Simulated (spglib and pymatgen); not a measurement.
# ScTlS2 in P6₃/mmc

Space group P6₃/mmc (No. 194); a = b = 3.7925 Å, c = 14.9494 Å, α = β = 90.00°, γ = 120.00°

```csv
atom,site,symmetry,x,y,z
Sc,2a,-3m.,0.0000,0.0000,0.0000
Tl,2c,-6m2,0.3333,0.6667,0.2500
S,4f,3m.,0.6667,0.3333,0.0947
```

The cell is strained by +2 % along [110]; perpendicular directions and fractional coordinates are kept.

**Question.** What space group results, and how do the sites split?

**Answer.** Orthorhombic, point group mmm (order 8, from 24), Pearson symbol oS16. Sites in one of the equivalent settings:

Space group Cmcm (No. 63); a = 3.868 Å, b = 6.569 Å, c = 14.949 Å, α = β = γ = 90.00°

```json
[
 {"atom": "Sc", "site": "4a", "symmetry": "2/m..", "x": "0.0000", "y": "0.0000", "z": "0.0000"},
 {"atom": "Tl", "site": "4c", "symmetry": "m2m", "x": "0.0000", "y": "0.6667", "z": "0.2500"},
 {"atom": "S", "site": "8f", "symmetry": "m..", "x": "0.0000", "y": "0.3333", "z": "0.0947"}
]
```

Coordinates from mp-13312 of the Materials Project (computed, not measured). Analysis: spglib and pymatgen, 0.01 Å.
